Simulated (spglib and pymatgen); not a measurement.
Space group Pm-3n (No. 223); a = b = c = 4.9763 Å, α = β = γ = 90.00°

| atom | site | symmetry | x | y | z |
|---|---|---|---|---|---|
| Mo | 6c | -4m.2 | 0.0000 | 0.5000 | 0.2500 |
| Os | 2a | m-3. | 0.0000 | 0.0000 | 0.0000 |

Question: Describe the stacking of atomic layers parallel to (110) and the surface mesh of an ideal cut.

Answer: Surface mesh 4.976 Å × 7.038 Å, angle 90.0°, area 35.02 Å². The stacking repeats (up to a lateral shift) every 3.519 Å. Layers (atoms within 0.1 Å grouped), per mesh:

| layer | height (Å) | atoms | gap to next (Å) |
|---|---|---|---|
| 1 | 0.00 | Mo2 | 0.88 |
| 2 | 0.88 | Os2 | 0.88 |
| 3 | 1.76 | Mo2 | 0.88 |
| 4 | 2.64 | Mo2 | 0.88 |

The structure is the DFT-relaxed one (GGA, GGA+U or r2SCAN) of Materials Project entry mp-801. Analysis: spglib and pymatgen, 0.01 Å.
